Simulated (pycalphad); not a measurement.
## Freezing of Al-Cu-Mg alloys with rising Cu

Source of the numbers: pycalphad with the COST 507 light-alloy database (1999); pressure 1 atm. These are 1990s assessments: newer ones move some temperatures and phases. Phase fractions are per mole of atoms.

Scheil-Gulliver runs (no diffusion in the solid, steps of 2 K) beside full equilibrium.

| alloy | liquidus (°C) | Scheil, half solid (°C) | Scheil, 80 % solid (°C) | Scheil, invariant end (°C) | liquid left at that end | equilibrium solidus (°C) |
|---|---|---|---|---|---|---|
| Al-6.95Cu-6.09Mg (at.%) | 591 | 530 | at the invariant end | 503 | 0.32 | 503 |
| Al-13.9Cu-6.09Mg (at.%) | 544 | at the invariant end | at the invariant end | 503 | 0.51 | 503 |
| Al-20.85Cu-6.09Mg (at.%) | ? | at the invariant end | at the invariant end | 503 | ? | 503 |

### Question
Fill in the missing entries.

### Answer

- Al-20.85Cu-6.09Mg (at.%), liquidus (°C): 545
- Al-20.85Cu-6.09Mg (at.%), liquid left at that end: 0.55
